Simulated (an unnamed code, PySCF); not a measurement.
A series of Cl-Si bond dissociation energy values:

A. O[Si](O)(Cl)Cl [dichloro(dihydroxy)silane] → O[Si](O)Cl + Cl atom
B. C[SiH](C)[SiH2]Cl -> C[SiH](C)[SiH2] + Cl atom
C. F[Si](F)(F)Cl [chloro(trifluoro)silane] → F[Si](F)F + Cl atom
D. S[Si](S)(Cl)Cl → S[Si](S)Cl + Cl atom

Quantity: bond dissociation energy (enthalpy at 298 K, with B3LYP-D3(BJ) rigid-rotor harmonic-oscillator terms), kcal/mol. Geometries: B3LYP-D3(BJ)/def2-TZVP minima from the unnamed code, one conformer each, not searched for the lowest. Frequencies are from the unnamed code or PySCF. Valence correlation only, unless marked. Open shells are spin-unrestricted. No spin-orbit coupling. Non-relativistic. CBS(X,Y): correlation extrapolated as X^-3; Hartree-Fock from the larger set. The bracket is a focal-point correction in the basis named.

```tsv
	revPBE/def2-TZVPD (unnamed code)	BHLYP-D3(BJ)/def2-TZVPD (unnamed code + dftd3)	SCS-MP2/cc-pVTZ (unnamed code)	RI-MP2/CBS(cc-pV(T+d)Z,cc-pV(Q+d)Z)+[CCSD(T)-MP2]/cc-pV(T+d)Z (unnamed code)
A	104.9	110.6	113.9	(withheld)
B	99.0	102.2	104.7	(withheld)
C	107.7	113.0	115.4	(withheld)
D	97.4	102.5	106.4	(withheld)
```

### Question
Some entries are withheld; supply them.

### Answer

- A, RI-MP2/CBS(cc-pV(T+d)Z,cc-pV(Q+d)Z)+[CCSD(T)-MP2]/cc-pV(T+d)Z (unnamed code): 117.6
- B, RI-MP2/CBS(cc-pV(T+d)Z,cc-pV(Q+d)Z)+[CCSD(T)-MP2]/cc-pV(T+d)Z (unnamed code): 107.7
- C, RI-MP2/CBS(cc-pV(T+d)Z,cc-pV(Q+d)Z)+[CCSD(T)-MP2]/cc-pV(T+d)Z (unnamed code): 119.9
- D, RI-MP2/CBS(cc-pV(T+d)Z,cc-pV(Q+d)Z)+[CCSD(T)-MP2]/cc-pV(T+d)Z (unnamed code): 110.0
